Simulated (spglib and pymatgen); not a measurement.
Data:

```
CELL_PARAMETERS angstrom
      5.86240     0.00000     0.00000
     -2.93120     5.07699     0.00000
      0.00000     0.00000     7.19450
ATOMIC_POSITIONS crystal
  Ba 0.00000 0.00000 0.00000
  Ba 0.33333 0.66667 0.66800
  Ba 0.66667 0.33333 0.33200
  Mg 0.00000 0.00000 0.50000
  Nb 0.33333 0.66667 0.17930
  Nb 0.66667 0.33333 0.82070
  O  0.82871 0.17129 0.67379
  O  0.17129 0.82871 0.32621
  O  0.82871 0.65742 0.67379
  O  0.17129 0.34258 0.32621
  O  0.34258 0.17129 0.67379
  O  0.65742 0.82871 0.32621
  O  0.50000 0.00000 0.00000
  O  0.00000 0.50000 0.00000
  O  0.50000 0.50000 0.00000
```

Task: What is the symmetry of this crystal? Give space group, standard cell and sites.

Result: Trigonal, point group -3m, Pearson symbol hP15; the primitive cell holds 15 atoms. Sites, in one of the equivalent choices of origin:

Space group P-3m1 (No. 164); a = b = 5.862 Å, c = 7.194 Å, α = β = 90.00°, γ = 120.00°

```
atom  site  symmetry       x       y       z
----  ----  --------  ------  ------  ------
Ba      1a      -3m.  0.0000  0.0000  0.0000
Ba      2d       3m.  0.6667  0.3333  0.3320
Mg      1b      -3m.  0.0000  0.0000  0.5000
Nb      2d       3m.  0.3333  0.6667  0.1793
O       6i       .m.  0.1713  0.3426  0.3262
O       3e     .2/m.  0.0000  0.5000  0.0000
```

Structure: Materials Project mp-6474, relaxed with DFT. By spglib and pymatgen, symprec 0.01 Å.
